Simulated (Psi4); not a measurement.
Psi4 input (wB97X-D/6-311+G**):

```
memory 1500 MB

molecule {
0 2
C     0.41466782    0.50158874    0.00509006
C     0.07856360   -0.84556659   -0.00881808
O     0.64057280    1.63119465    0.01676927
O    -1.12649914   -1.18078062   -0.01193652
H     0.92802219   -1.53944518   -0.01629389
symmetry c1
no_reorient
no_com
}

set {
  basis 6-311+G**
  reference uks
  scf_type pk
  dft_radial_points 99
  dft_spherical_points 590
  e_convergence 1e-8
  d_convergence 1e-7
  maxiter 150
}

e = energy('wb97x-d')
print_out(f'\nFINAL {e:.10f} DIPOLE {variable("CURRENT DIPOLE")[0]:.6f} {variable("CURRENT DIPOLE")[1]:.6f} {variable("CURRENT DIPOLE")[2]:.6f}\n')
```

From the last part of the output:

```
              A
    DOCC [    14 ]
    SOCC [     1 ]
    NA   [    15 ]
    NB   [    14 ]

  @UKS Final Energy:  -227.16735939951184

   => Energetics <=

    Nuclear Repulsion Energy =             95.1687425338205912
    One-Electron Energy =                -497.5091743895894751
    Two-Electron Energy =                 194.9388853630788674
    DFT Exchange-Correlation Energy =     -19.7653369040986178
    Empirical Dispersion Energy =          -0.0004760027231869
    VV10 Nonlocal Energy =                  0.0000000000000000
    Total Energy =                       -227.1673593995118381

  UHF NO Occupations:
  HONO-2 :   13  A 1.9997601
  HONO-1 :   14  A 1.9948102
  HONO-0 :   15  A 1.0000000
  LUNO+0 :   16  A 0.0051898
  LUNO+1 :   17  A 0.0002399
  LUNO+2 :   18  A 0.0001523
  LUNO+3 :   19  A 0.0001226

Computation Completed

Properties will be evaluated at   0.000000,   0.000000,   0.000000 [a0]

Properties computed using the SCF density matrix

 Multipole Moments:

 ------------------------------------------------------------------------------------
     Multipole            Electronic (a.u.)      Nuclear  (a.u.)        Total (a.u.)
 ------------------------------------------------------------------------------------

 L = 1.  Multiply by 2.5417464519 to convert [e a0] to [Debye]
 Dipole X            :          1.0666771           -0.0000000            1.0666771
 Dipole Y            :          0.1676210           -0.0000001            0.1676209
 Dipole Z            :          0.0014177           -0.0000000            0.0014177
 Magnitude           :                                                    1.0797679

 ------------------------------------------------------------------------------------

FINAL -227.1673593995 DIPOLE 1.066677 0.167621 0.001418

*** Psi4 exiting successfully. Buy a developer a beer!
```
